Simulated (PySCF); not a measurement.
SbH2F, SMILES [F][SbH2].

Coordinates come from a PBE0-D3(BJ)/def2-TZVP optimisation. The def2 effective core potentials stand for the cores of Sb; spin–orbit coupling is left out.

Calculation: C-PCM-M06-2X/def2-SVP in PySCF 2.14.0.

The values are the electrostatic part of the solvation free energy, E(continuum) − E(gas) at the gas-phase geometry, in a cavity of scaled van der Waals radii (PySCF's table); cavitation and dispersion terms are not included. A continuum can't describe solvent molecules that bind to the metal. In vacuum the orbital gap is 8.55 eV. The dipole moment in vacuum is 2.67 D.

```tsv
solvent	ε	ΔG(elec) (kcal/mol)	dipole (D)	gap (eV)
water	78.36	-4.3	3.26	8.62
toluene	2.37	-2.4	2.98	8.59
dichloromethane	8.93	-3.8	3.19	8.61
```
